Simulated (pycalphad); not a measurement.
Computed with pycalphad from the COST 507 light-alloy database (1999), at 1 atm. The database dates from 1999; later assessments differ in places, in temperatures and in the compounds included. Phase fractions are per mole of atoms. Diffusion is slow at the low end, where real alloys seldom reach equilibrium.

Q: Give the equilibrium state of Ti-9.324Fe (wt.%) at 1775 K.

A: LIQUID, fraction 0.870, with 10.1 Fe wt.%; BCC_A2, fraction 0.130, with 3.8 Fe wt.%.

Q: Give the equilibrium state of Ti-9.324Fe (wt.%) at 650 K.

A: HCP_A3, fraction 0.838, with <0.01 Fe wt.%; FETI, fraction 0.162, with 53.8 Fe wt.%.

Database names, with the compositions (at.%) that they take in these runs: FETI: Ti 50 Fe 50. BCC_A2 is bcc; HCP_A3 is hcp.
